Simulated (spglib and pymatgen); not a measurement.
Ce(IO3)4 in P4₂/n

```cif
data_Ce2I8O24
_chemical_formula_sum 'Ce2 I8 O24'
_space_group_name_H-M_alt 'P42/n :1'
_space_group_IT_number 86
_space_group_name_Hall 'P 4n -1n'
_cell_length_a 9.93010
_cell_length_b 9.93010
_cell_length_c 5.31744
_cell_angle_alpha 90.000
_cell_angle_beta 90.000
_cell_angle_gamma 90.000
loop_
_space_group_symop_operation_xyz
  'x, y, z'
  '-y+1/2, x+1/2, z+1/2'
  '-x, -y, z'
  'y+1/2, -x+1/2, z+1/2'
  '-x+1/2, -y+1/2, -z+1/2'
  'y, -x, -z'
  'x+1/2, y+1/2, -z+1/2'
  '-y, x, -z'
loop_
_atom_site_label
_atom_site_type_symbol
_atom_site_symmetry_multiplicity
_atom_site_Wyckoff_symbol
_atom_site_fract_x
_atom_site_fract_y
_atom_site_fract_z
_atom_site_occupancy
Ce1 Ce 2 a 0.00000 0.00000 0.00000 1
I1 I 8 g 0.22348 0.50120 0.03354 1
O1 O 8 g 0.07257 0.15518 0.30927 1
O2 O 8 g 0.08137 0.19513 0.80099 1
O3 O 8 g 0.37833 0.09072 0.00617 1
```

Task: State what symmetry allows for the dielectric, piezoelectric and elastic tensors.

Result: 
| Quantity | Result |
|---|---|
| Point group | 4/m |
| Centre of inversion | yes |
| Chiral (Sohncke) group | no |
| Spontaneous polarisation | forbidden |
| Dielectric tensor | 2 independent; non-zero ε11, ε22, ε33 |
| Piezoelectric tensor | all zero |
| Elastic tensor | 7 independent; non-zero C11, C12, C13, C16, C22, C23, C26, C33, C44, C55, C66 |

(Cartesian frame: a along x, b in the xy plane; Voigt indices.)

Coordinates from mp-23493 of the Materials Project (computed, not measured). By spglib and pymatgen, symprec 0.01 Å.
